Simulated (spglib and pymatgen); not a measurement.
Space group Cmcm (No. 63); a = 4.439 Å, b = 14.998 Å, c = 11.435 Å, α = 90.00°, β = 90.00°, γ = 90.00°

| atom | site | symmetry | x | y | z |
|---|---|---|---|---|---|
| Ba | 4c | m2m | 0.0000 | 0.2507 | 0.2500 |
| Dy | 4b | 2/m.. | 0.0000 | 0.5000 | 0.0000 |
| Cu | 4c | m2m | 0.0000 | 0.0321 | 0.7500 |
| Te | 8f | m.. | 0.0000 | 0.1360 | 0.5612 |
| Te | 4c | m2m | 0.0000 | 0.5704 | 0.2500 |

Q: Do the factor-group analysis of the Γ-point phonons.

A: Point group mmm, 12 atoms in the primitive cell, 36 modes. Γ = 5Ag + 4B1g + B2g + 5B3g + 2Au + 7B1u + 7B2u + 5B3u. Acoustic: B1u + B2u + B3u. IR active: 6B1u + 6B2u + 4B3u. Raman active: 5Ag + 4B1g + B2g + 5B3g. Silent: 2Au. (Labels as in phonopy's character tables, standard setting.)

The structure is the DFT-relaxed one (GGA, GGA+U or r2SCAN) of Materials Project entry mp-9503. By spglib and pymatgen, symprec 0.01 Å.
